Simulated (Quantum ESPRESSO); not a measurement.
```xyz
10
Lattice="0.0000 5.8894 5.8894 5.8894 0.0000 5.8894 5.8894 5.8894 0.0000" Properties=species:S:1:pos:R:3 pbc="T T T"
K      8.8340     8.8340     8.8340
K      2.9447     2.9447     2.9447
Rb     5.8894     5.8894     5.8894
Sc     0.0000     0.0000     0.0000
Br     2.6548     5.8894     5.8894
Br     9.1239     5.8894     5.8894
Br     5.8894     2.6548     5.8894
Br     5.8894     9.1239     5.8894
Br     5.8894     5.8894     2.6548
Br     5.8894     5.8894     9.1239
```
The cell comes from the Materials Project (a computed structure). It is K2RbScBr6 in Fm-3m; whether this form has been observed was not checked. Stability against distortions was not tested. The run has no spin polarisation.

A lattice sum over point charges, one formal value an element (K +1, Rb +1, Sc +3, Br -1), with no Sternheimer factor, costs far less than a self-consistent run. Taken along the main axis of each site's self-consistent tensor, it gives:

| site | V along that axis, point charges (a.u.) |
|---|---|
| Br (atoms 5, 6, 7, 8, 9, 10) | 0.041 |

Task: How do the values of PBE PAW (JTH datasets; density from pw.x of a modified build of Quantum ESPRESSO, gradients reconstructed from it by a script) compare?

Result: 
| site | Vzz, PAW (a.u.) | PAW over point charges |
|---|---|---|
| Br | 1.085 | 27 |
  Cores are frozen. Against all-electron runs on small test molecules, this scheme's |Vzz| missed by −5 % on Br.
